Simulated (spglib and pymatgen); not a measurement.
Cs3Mo2I9 structure problem

```yaml
crystal:
  lattice:
    - [8.44487, 0.00000, 0.00000]
    - [-4.22244, 7.31347, 0.00000]
    - [0.00000, 0.00000, 20.45873]
  atoms:
    - { symbol: Cs, position: [0.33333, 0.66667, 0.43422] }
    - { symbol: Cs, position: [0.66667, 0.33333, 0.56578] }
    - { symbol: Cs, position: [0.66667, 0.33333, 0.93422] }
    - { symbol: Cs, position: [0.33333, 0.66667, 0.06578] }
    - { symbol: Cs, position: [0.00000, 0.00000, 0.75000] }
    - { symbol: Cs, position: [0.00000, 0.00000, 0.25000] }
    - { symbol: Mo, position: [0.66667, 0.33333, 0.17698] }
    - { symbol: Mo, position: [0.33333, 0.66667, 0.82302] }
    - { symbol: Mo, position: [0.33333, 0.66667, 0.67698] }
    - { symbol: Mo, position: [0.66667, 0.33333, 0.32302] }
    - { symbol: I, position: [0.82201, 0.64401, 0.40440] }
    - { symbol: I, position: [0.17799, 0.35599, 0.59560] }
    - { symbol: I, position: [0.17799, 0.82201, 0.90440] }
    - { symbol: I, position: [0.82201, 0.17799, 0.09560] }
    - { symbol: I, position: [0.35599, 0.17799, 0.40440] }
    - { symbol: I, position: [0.64401, 0.82201, 0.59560] }
    - { symbol: I, position: [0.17799, 0.35599, 0.90440] }
    - { symbol: I, position: [0.82201, 0.64401, 0.09560] }
    - { symbol: I, position: [0.82201, 0.17799, 0.40440] }
    - { symbol: I, position: [0.17799, 0.82201, 0.59560] }
    - { symbol: I, position: [0.64401, 0.82201, 0.90440] }
    - { symbol: I, position: [0.35599, 0.17799, 0.09560] }
    - { symbol: I, position: [0.50489, 0.00977, 0.25000] }
    - { symbol: I, position: [0.49511, 0.99023, 0.75000] }
    - { symbol: I, position: [0.49511, 0.50489, 0.75000] }
    - { symbol: I, position: [0.50489, 0.49511, 0.25000] }
    - { symbol: I, position: [0.99023, 0.49511, 0.25000] }
    - { symbol: I, position: [0.00977, 0.50489, 0.75000] }
```

Convert this structure to an XYZ file.


```xyz
28
Lattice="8.4449 0.0000 0.0000 -4.2224 7.3135 0.0000 0.0000 0.0000 20.4587" Properties=species:S:1:pos:R:3 pbc="T T T"
Cs     0.0000     4.8756     8.8836
Cs     4.2224     2.4378    11.5751
Cs     4.2224     2.4378    19.1130
Cs     0.0000     4.8756     1.3458
Cs     0.0000     0.0000    15.3440
Cs     0.0000     0.0000     5.1147
Mo     4.2224     2.4378     3.6208
Mo     0.0000     4.8756    16.8379
Mo     0.0000     4.8756    13.8502
Mo     4.2224     2.4378     6.6086
I      4.2224     4.7100     8.2735
I      0.0000     2.6035    12.1852
I     -1.9677     6.0117    18.5029
I      6.1902     1.3018     1.9559
I      2.2547     1.3018     8.2735
I      1.9677     6.0117    12.1852
I      0.0000     2.6035    18.5029
I      4.2224     4.7100     1.9559
I      6.1902     1.3018     8.2735
I     -1.9677     6.0117    12.1852
I      1.9677     6.0117    18.5029
I      2.2547     1.3018     1.9559
I      4.2224     0.0715     5.1147
I      0.0000     7.2420    15.3440
I      2.0493     3.6925    15.3440
I      2.1731     3.6210     5.1147
I      6.2718     3.6210     5.1147
I     -2.0493     3.6925    15.3440
```

Structure: Materials Project mp-571531, relaxed with DFT. Analysis: spglib and pymatgen, 0.01 Å.
